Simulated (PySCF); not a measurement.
Gas-phase reaction: 4 GeHCl₃ → 3 GeCl₄ + GeH₄

Energies from PySCF, thermal terms from the rigid-rotor harmonic-oscillator model, ideal gas at 1 bar. † marks an energy on the PBE0/def2-TZVP geometry and frequencies; other levels use their own. MP2 and CCSD(T) freeze the core. 6-31G* has spherical d functions here. All species are closed-shell singlets. Ge: all electrons, no relativistic terms. MP2 isn't extrapolated to the basis-set limit; its ΔH°(298 K) is 6.0 kJ in def2-SVP and 15.4 kJ in def2-TZVPP. CCSD(T) isn't extrapolated to the basis-set limit; its ΔH°(298 K) is 8.3 kJ in def2-SVP and 18.8 kJ in def2-TZVPP. The harmonic model lacks anharmonicity and excited electronic states, which grow with temperature; levels with a mode under 35 cm⁻¹ are left out.

```
level               ΔE electronic, kJ  ΔH°(298 K), kJ  ΔS°(298 K), J/K  ΔG°(1600 K), kJ
------------------  -----------------  --------------  ---------------  ---------------
CCSD(T)/def2-SVP†                  11               8              -54               91
HF/6-31G*                          54              50              -56              135
HF/def2-TZVP†                      46              44              -54              126
MP2/def2-SVP†                       9               6              -54               89
MP2/def2-TZVPP†                    18              15              -54               98
PBE/def2-TZVP†                     30              27              -54              110
ωB97M-V/def2-TZVP†                 24              22              -54              105
ωB97X-V/def2-TZVP†                 27              24              -54              107
```
ΔH° is lowest at MP2/def2-SVP† and highest at HF/6-31G*. No reference value is set beside these.
